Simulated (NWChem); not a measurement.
A series in which one site is exchanged, each optimised at B3LYP/6-31G* with NWChem, gas phase unless a solvent is named. All stand in one matching conformer (torsions within 35°), which need not be the lowest. Pople sets run with spherical d functions. This build's default masses of Se (78.918 u) and Br (79.917 u) are each other's, which moves their modes by up to 0.6 %.

A: C=C=CC(=C)Cl (C$_{5}$H$_{5}$Cl; site = Cl)
B: C=C=CC=C (C5H6; site = H)
C: C=C=CC(=C)F (C5H5F; site = F)
D: C=C=CC(=C)Br (C5H5Br; site = Br)

Values for A:

orbital gap (eV), B3LYP/6-31G*: 5.51
highest harmonic frequency (cm⁻¹), B3LYP/6-31G*: 3280
static polarisability, PBE/def2-SVPD (bohr³): 84.5
lowest singlet excitation, PBE/def2-SVPD, TDA (eV): 4.80

Question: How do these values change for the other members?

Answer: 
| change from A | B | C | D |
|---|---|---|---|
| orbital gap (eV), B3LYP/6-31G* | +0.11 | +0.08 | -0.04 |
| highest harmonic frequency (cm⁻¹), B3LYP/6-31G* | -30 | +12 | -4 |
| static polarisability, PBE/def2-SVPD (bohr³) | -12.4 | -12.4 | +7.6 |
| lowest singlet excitation, PBE/def2-SVPD, TDA (eV) | +0.08 | -0.01 | -0.13 |
